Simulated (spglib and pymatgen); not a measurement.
**Tb3CuSnSe7 in P6₃**

Space group P6₃ (No. 173); a = b = 10.2776 Å, c = 6.5076 Å, α = β = 90.00°, γ = 120.00°

```tsv
atom	site	symmetry	x	y	z
Tb	6c	1	0.3574	0.1505	0.4014
Cu	2a	3..	0.0000	0.0000	0.0002
Sn	2b	3..	0.3333	0.6667	0.3297
Se	6c	1	0.0787	0.5180	0.1480
Se	2b	3..	0.6667	0.3333	0.2222
Se	6c	1	0.1484	0.2642	0.4734
```

Expand the sites to the full conventional cell.

24 atoms, in fractional coordinates:

```
atom       x       y       z
----  ------  ------  ------
Tb    0.1505  0.7931  0.9014
Tb    0.2069  0.3574  0.9014
Tb    0.3574  0.1505  0.4014
Tb    0.6426  0.8495  0.9014
Tb    0.7931  0.6426  0.4014
Tb    0.8495  0.2069  0.4014
Cu    0.0000  0.0000  0.0002
Cu    0.0000  0.0000  0.5002
Sn    0.3333  0.6667  0.3297
Sn    0.6667  0.3333  0.8297
Se    0.0787  0.5180  0.1480
Se    0.4393  0.9213  0.1480
Se    0.4820  0.5607  0.1480
Se    0.5180  0.4393  0.6480
Se    0.5607  0.0787  0.6480
Se    0.9213  0.4820  0.6480
Se    0.3333  0.6667  0.7222
Se    0.6667  0.3333  0.2222
Se    0.1158  0.8516  0.4734
Se    0.1484  0.2642  0.4734
Se    0.2642  0.1158  0.9734
Se    0.7358  0.8842  0.4734
Se    0.8516  0.7358  0.9734
Se    0.8842  0.1484  0.9734
```

Coordinates from mp-18126 of the Materials Project (computed, not measured). Analysis: spglib and pymatgen, 0.01 Å.
